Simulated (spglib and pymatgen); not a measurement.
Given:

```
KTeF5
1.0
    4.63948     0.00000     0.00000
    0.00000     9.10033     0.00000
    0.00000     0.00000    11.28543
K Te F
4 4 20
Direct
  0.48873   0.25000   0.00000
  0.51127   0.75000   0.00000
  0.51127   0.75000   0.50000
  0.48873   0.25000   0.50000
  0.11770   0.05966   0.25000
  0.88230   0.94034   0.75000
  0.11770   0.44034   0.75000
  0.88230   0.55966   0.25000
  0.59972   0.78959   0.75000
  0.40028   0.21041   0.25000
  0.59972   0.71041   0.25000
  0.40028   0.28959   0.75000
  0.96896   0.19255   0.37452
  0.03104   0.80745   0.62548
  0.03104   0.80745   0.87452
  0.96896   0.19255   0.12548
  0.96896   0.30745   0.62548
  0.03104   0.69255   0.37452
  0.03104   0.69255   0.12548
  0.96896   0.30745   0.87452
  0.38611   0.98812   0.12679
  0.61389   0.01188   0.87321
  0.61389   0.01188   0.62679
  0.38611   0.98812   0.37321
  0.38611   0.51188   0.87321
  0.61389   0.48812   0.12679
  0.61389   0.48812   0.37321
  0.38611   0.51188   0.62679
```

Reduce this cell to its standard setting and name the space group.

Orthorhombic, point group mmm, Pearson symbol oP28; the primitive cell holds 28 atoms. Sites, in one of the equivalent choices of origin:

Space group Pbcm (No. 57); a = 4.6395 Å, b = 9.1003 Å, c = 11.2854 Å, α = 90.00°, β = 90.00°, γ = 90.00°

| atom | site | symmetry | x | y | z |
|---|---|---|---|---|---|
| K | 4c | 2.. | 0.4887 | 0.2500 | 0.0000 |
| Te | 4d | ..m | 0.1177 | 0.0597 | 0.2500 |
| F | 4d | ..m | 0.4003 | 0.2104 | 0.2500 |
| F | 8e | 1 | 0.0310 | 0.6925 | 0.1255 |
| F | 8e | 1 | 0.6139 | 0.4881 | 0.1268 |

Coordinates from mp-4648 of the Materials Project (computed, not measured). Analysis: spglib and pymatgen, 0.01 Å.
